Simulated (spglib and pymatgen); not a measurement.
Space group Cc (No. 9); a = 12.8698 Å, b = 7.5344 Å, c = 12.8038 Å, α = 90.00°, β = 109.65°, γ = 90.00°

```json
[
 {"atom": "Li", "site": "4a", "symmetry": "1", "x": "0.2906", "y": "0.3115", "z": "0.3422"},
 {"atom": "Li", "site": "4a", "symmetry": "1", "x": "0.4997", "y": "0.1001", "z": "0.0000"},
 {"atom": "In", "site": "4a", "symmetry": "1", "x": "0.4794", "y": "0.5940", "z": "0.1890"},
 {"atom": "In", "site": "4a", "symmetry": "1", "x": "0.1568", "y": "0.0666", "z": "0.9921"},
 {"atom": "Si", "site": "4a", "symmetry": "1", "x": "0.2253", "y": "0.2307", "z": "0.7475"},
 {"atom": "Se", "site": "4a", "symmetry": "1", "x": "0.4841", "y": "0.7441", "z": "0.0051"},
 {"atom": "Se", "site": "4a", "symmetry": "1", "x": "0.1038", "y": "0.2319", "z": "0.3789"},
 {"atom": "Se", "site": "4a", "symmetry": "1", "x": "0.0378", "y": "0.2473", "z": "0.6966"},
 {"atom": "Se", "site": "4a", "symmetry": "1", "x": "0.2957", "y": "0.0183", "z": "0.1972"},
 {"atom": "Se", "site": "4a", "symmetry": "1", "x": "0.2715", "y": "0.5218", "z": "0.1682"},
 {"atom": "Se", "site": "4a", "symmetry": "1", "x": "0.3006", "y": "0.7378", "z": "0.4357"}
]
```

### Question
Generate every atomic position in the conventional cell.

### Answer
44 atoms, in fractional coordinates:

| atom | x | y | z |
|---|---|---|---|
| Li | 0.2906 | 0.3115 | 0.3422 |
| Li | 0.2906 | 0.6885 | 0.8422 |
| Li | 0.7906 | 0.1885 | 0.8422 |
| Li | 0.7906 | 0.8115 | 0.3422 |
| Li | 0.4997 | 0.1001 | 0.0000 |
| Li | 0.4997 | 0.8999 | 0.5000 |
| Li | 0.9997 | 0.3999 | 0.5000 |
| Li | 0.9997 | 0.6001 | 0.0000 |
| In | 0.4794 | 0.4060 | 0.6890 |
| In | 0.4794 | 0.5940 | 0.1890 |
| In | 0.9794 | 0.0940 | 0.1890 |
| In | 0.9794 | 0.9060 | 0.6890 |
| In | 0.1568 | 0.0666 | 0.9921 |
| In | 0.1568 | 0.9334 | 0.4921 |
| In | 0.6568 | 0.4334 | 0.4921 |
| In | 0.6568 | 0.5666 | 0.9921 |
| Si | 0.2253 | 0.2307 | 0.7475 |
| Si | 0.2253 | 0.7693 | 0.2475 |
| Si | 0.7253 | 0.2693 | 0.2475 |
| Si | 0.7253 | 0.7307 | 0.7475 |
| Se | 0.4841 | 0.2559 | 0.5051 |
| Se | 0.4841 | 0.7441 | 0.0051 |
| Se | 0.9841 | 0.2441 | 0.0051 |
| Se | 0.9841 | 0.7559 | 0.5051 |
| Se | 0.1038 | 0.2319 | 0.3789 |
| Se | 0.1038 | 0.7681 | 0.8789 |
| Se | 0.6038 | 0.2681 | 0.8789 |
| Se | 0.6038 | 0.7319 | 0.3789 |
| Se | 0.0378 | 0.2473 | 0.6966 |
| Se | 0.0378 | 0.7527 | 0.1966 |
| Se | 0.5378 | 0.2527 | 0.1966 |
| Se | 0.5378 | 0.7473 | 0.6966 |
| Se | 0.2957 | 0.0183 | 0.1972 |
| Se | 0.2957 | 0.9817 | 0.6972 |
| Se | 0.7957 | 0.4817 | 0.6972 |
| Se | 0.7957 | 0.5183 | 0.1972 |
| Se | 0.2715 | 0.4782 | 0.6682 |
| Se | 0.2715 | 0.5218 | 0.1682 |
| Se | 0.7715 | 0.0218 | 0.1682 |
| Se | 0.7715 | 0.9782 | 0.6682 |
| Se | 0.3006 | 0.2622 | 0.9357 |
| Se | 0.3006 | 0.7378 | 0.4357 |
| Se | 0.8006 | 0.2378 | 0.4357 |
| Se | 0.8006 | 0.7622 | 0.9357 |

Coordinates from mp-1191817 of the Materials Project (computed, not measured). By spglib and pymatgen, symprec 0.01 Å.
